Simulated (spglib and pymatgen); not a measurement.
A powder of HoAl₃ is trigonal.

Simulated powder pattern, Cu Kα, λ = 1.54184 Å (kinematic, ideal powder, no thermal factors, no anomalous dispersion; the 18 strongest lines at most, above 1 %, up to 2θ = 90°):

| 2θ (°) | I/Imax (%) |
|---|---|
| 17.64 | 21 |
| 19.65 | 63 |
| 21.04 | 31 |
| 24.37 | 77 |
| 26.24 | 71 |
| 29.52 | 100 |
| 30.31 | 20 |
| 35.71 | 51 |
| 36.53 | 26 |
| 37.84 | 54 |
| 38.64 | 71 |
| 39.91 | 70 |
| 42.83 | 21 |
| 44.45 | 26 |
| 48.71 | 51 |
| 52.38 | 20 |
| 61.27 | 39 |
| 74.31 | 43 |

Assign Miller indices and find the cell.

Centring R, a = 6.0514 Å, b = 6.0514 Å, c = 35.6640 Å, α = 90.00°, β = 90.00°, γ = 120.00°. Lines: 17.64° (0 1 -1 2), 19.65° (1 0 -1 4), 21.04° (0 1 -1 5), 24.37° (1 0 -1 7), 26.24° (0 1 -1 8), 29.52° (1 1 -2 0), 30.31° (1 0 -1 10), 35.71° (0 2 -2 4), 36.53° (2 0 -2 5), 37.84° (0 0 0 15), 38.64° (0 2 -2 7), 39.91° (2 0 -2 8), 42.83° (0 2 -2 10), 44.45° (2 0 -2 11), 48.71° (1 1 -2 15), 52.38° (3 0 -3 0), 61.27° (2 2 -4 0), 74.31° (2 2 -4 15). The structure behind the pattern has space group R-3m, hexagonal axes (No. 166); the lines alone need not fix it.

Coordinates from mp-898 of the Materials Project (computed, not measured). Worked out with spglib and pymatgen to 0.01 Å.
